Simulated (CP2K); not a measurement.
Worked example: self-consistent single point of a (001) slab of MoSi2 (cut from a parent of space group no. 139; 6 atoms in the cell) in CP2K.

Method of the run: PBE, GPW, DZVP-MOLOPT-SR-GTH basis, GTH-PBE potentials (GTH_POTENTIALS) (CP2K).

The change in words: vacuum of 6 angstrom (first run: 14 Å); SURFACE_DIPOLE_CORRECTION: default → T. Reference geometry:
```
CELL_PARAMETERS angstrom
      3.19395     0.00000     0.00000
      0.00000     3.19395     0.00000
      0.00000     0.00000    20.48291
ATOMIC_POSITIONS crystal
  Si 0.50000 0.50000 0.65825
  Si 0.00000 0.00000 0.34175
  Mo 0.00000 0.00000 0.59533
  Si 0.00000 0.00000 0.46759
  Si 0.50000 0.50000 0.53241
  Mo 0.50000 0.50000 0.40466
```

Reference input (self-consistent single point, DFT PBE, GPW, DZVP-MOLOPT-SR-GTH basis, GTH-PBE potentials (GTH_POTENTIALS)): CUTOFF = 500 Ry; REL_CUTOFF = 50 Ry; SMEAR/METHOD = GAUSSIAN; SIGMA = 0.1 eV; KPOINTS/SCHEME = MONKHORST-PACK 5 5 1; XC_FUNCTIONAL = PBE; Si/BASIS_SET = DZVP-MOLOPT-SR-GTH; Si/POTENTIAL = GTH-PBE-q4; Mo/BASIS_SET = DZVP-MOLOPT-SR-GTH; Mo/POTENTIAL = GTH-PBE-q14; METHOD = GPW; EPS_DEFAULT = 1e-10. This run's input differs from it in these lines:

```diff
@@ -11,2 +11,4 @@
     POTENTIAL_FILE_NAME GTH_POTENTIALS
+    SURFACE_DIPOLE_CORRECTION T
+    SURF_DIP_DIR Z
     &QS
@@ -62,3 +64,3 @@
     &CELL
-      ABC 3.19395000 3.19395000 20.48291400
+      ABC 3.19395000 3.19395000 12.48292400
       ALPHA_BETA_GAMMA 90.00000000 90.00000000 90.00000000
@@ -68,8 +70,8 @@
       SCALED
-      Si       0.50000000     0.50000000     0.65825200
-      Si       0.00000000     0.00000000     0.34174800
-      Mo       0.00000000     0.00000000     0.59533000
-      Si       0.00000000     0.00000000     0.46758600
-      Si       0.50000000     0.50000000     0.53241000
-      Mo       0.50000000     0.50000000     0.40466400
+      Si       0.50000000     0.50000000     0.75967200
+      Si       0.00000000     0.00000000     0.24032800
+      Mo       0.00000000     0.00000000     0.65642500
+      Si       0.00000000     0.00000000     0.44681300
+      Si       0.50000000     0.50000000     0.55318100
+      Mo       0.50000000     0.50000000     0.34356600
     &END COORD
```

Output, abridged:

```
 SCF WAVEFUNCTION OPTIMIZATION

  Step     Update method      Time    Convergence         Total energy    Change

 *******************************************************************************
 *   ___                                                                       *
 *  /   \                                                                      *
 * [ABORT]                                                                     *
 *  \___/       Dipole correction needs more vacuum space above the surface    *
 *    |                                                                        *
   [... lines left out ...]
 * / \                                                    surface_dipole.F:207 *
 *******************************************************************************

 ===== Routine Calling Stack =====

            9 calc_dipsurf_potential
            8 qs_ks_build_kohn_sham_matrix
            7 rebuild_ks_matrix
            6 qs_ks_update_qs_env
            5 scf_env_do_scf_inner_loop
            4 scf_env_do_scf
            3 qs_energies
            2 qs_forces
            1 CP2K
Abort(1) on node 0 (rank 0 in comm 0): application called MPI_Abort(MPI_COMM_WORLD, 1) - process 0
```

The program stopped with an error. 

The starting cell has typed, rounded lattice constants, without a prior relaxation at this level. The slab is cut from that crystal, and its faces are unrelaxed. Its lattice was rescaled by up to half a per cent. Values carry the incompleteness of an atom-centred basis.
